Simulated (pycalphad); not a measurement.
An equivalent pycalphad script:

```python
from pycalphad import Database, equilibrium, calculate, variables as v
import numpy as np
db = Database('COST507.tdb')
comps = ['W', 'AL', 'VA']
phases = ['AL12W', 'AL2W', 'AL4W', 'AL5W', 'AL77W23', 'AL7W3', 'BCC_A2', 'FCC_A1', 'LIQUID']
eq = equilibrium(db, comps, phases, {v.X('AL'): 0.451, v.T: np.arange(3050, 499, -100), v.P: 101325, v.N: 1}, output=['HM', 'SM'])
```

All values are pycalphad results on the COST 507 light-alloy database (1999) (1 atm), not direct measurements. No gas phase is included, though pure Al would boil below 2777 °C. These are 1990s assessments: newer ones move some temperatures and phases. Amounts are mole fractions of atoms. Diffusion is slow at the low end, where real alloys seldom reach equilibrium.

Results at three of the temperatures:

```
T = 2350.00 K, P = 101325 Pa, N = 1 mol of atoms
G = -158503 J/mol, H = 66157 J/mol, S = 95.60 J/(mol K)  (SER reference)
chemical potentials (J/mol): W -151520, Al -167003
phase             fraction       x(W)      x(Al)
LIQUID              0.6023     0.2955     0.7045
BCC_A2              0.3977     0.9329     0.0671
```

```
T = 1750.00 K, P = 101325 Pa, N = 1 mol of atoms
G = -104188 J/mol, H = 44215 J/mol, S = 84.80 J/(mol K)  (SER reference)
chemical potentials (J/mol): W -100934, Al -108149
phase             fraction       x(W)      x(Al)
AL2W                0.6054     0.3333     0.6667
BCC_A2              0.3946     0.8799     0.1201
```

```
T = 1050.00 K, P = 101325 Pa, N = 1 mol of atoms
G = -52635 J/mol, H = 14485 J/mol, S = 63.92 J/(mol K)  (SER reference)
chemical potentials (J/mol): W -49260, Al -56744
phase             fraction       x(W)      x(Al)
AL4W                0.5128     0.2000     0.8000
BCC_A2              0.4872     0.9164     0.0836
```

Changes of the phase set, refined by bisection:

```json
[
 {"T (°C)": "1652.5", "phases above": "bcc + liquid", "phases below": "AL2W + bcc"},
 {"T (°C)": "1329.4", "phases above": "AL2W + bcc", "phases below": "AL7W3 + bcc"},
 {"T (°C)": "1306.9", "phases above": "AL7W3 + bcc", "phases below": "AL77W23 + bcc"},
 {"T (°C)": "1297.9", "phases above": "AL77W23 + bcc", "phases below": "AL4W + bcc"}
]
```

Database names, with the compositions (at.%) that they take in these runs: AL2W: Al 67 W 33; AL4W: Al 80 W 20. BCC_A2 is bcc.
